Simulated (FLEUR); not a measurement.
Entries from a set of simulations; values are calculated unless marked as measured.

```
Collinear magnetic orders of ScCo with FLEUR
1.0
     3.14500    0.00000    0.00000
     0.00000    3.14500    0.00000
     0.00000    0.00000    6.29000
Sc Co
2 2
Direct
  0.50000 0.50000 0.25000
  0.50000 0.50000 0.75000
  0.00000 0.00000 0.00000
  0.00000 0.00000 0.50000
# method: PBE; all-electron FLAPW, Dirac cores, scalar-relativistic bands (and 1 further level or step)
# program: FLEUR MaX-R8.1
# settings of one run: kmax 3.6 1/bohr, gmax 10.8 1/bohr, muffin tin radii Sc: 2.51, Co: 2.51 bohr, lmax Sc: [10, 8], Co: [10, 8], hist occupations, smearing width 0.08 eV, mixer Anderson, mixing 0.05, max iterations 90, stop 2.00e-5 me/bohr³, collinear spin, 8×8×4 k-mesh, mesh matched on, starting moments 0 0 2 -2 μB
# cost: 7 runs, 7.5 min in all on 4 MPI ranks of Intel Xeon 6975P-C (Granite Rapids), shared host (the runs of this entry)
# notes: Only 5 starts were tried; other patterns of signs, canted and longer-period orders were not.
# lowest state found: antiferromagnetic (initial antiferro q=(0,0,1/2) +-)
# largest site spin moment: 0.543 μB
# next finished state: ferromagnetic, with opposed induced moments, 1.25 meV a seeded atom higher
# energy gained by spin polarisation: 10.5 meV a seeded atom
# orbital moment on the atom of largest spin, along its spin (spin–orbit run): 0.0279 μB
```

[Logs and program files are shortened in this print: banners, set-up blocks, solver, clock and traceback lines can be left out without a mark of their own.]

[Logs are printed without paths, hosts, clocks, repeated set-up lines and the standing remarks that a program may print on its own settings, such as how far it seeks lower states.]

[Hosts, paths, dates, database ids (printed as entryN), source tags and the programs' standing remarks are cut or masked in the printed files.]

[Where a cell is said to come from a database of computed structures, the database is the Materials Project.]
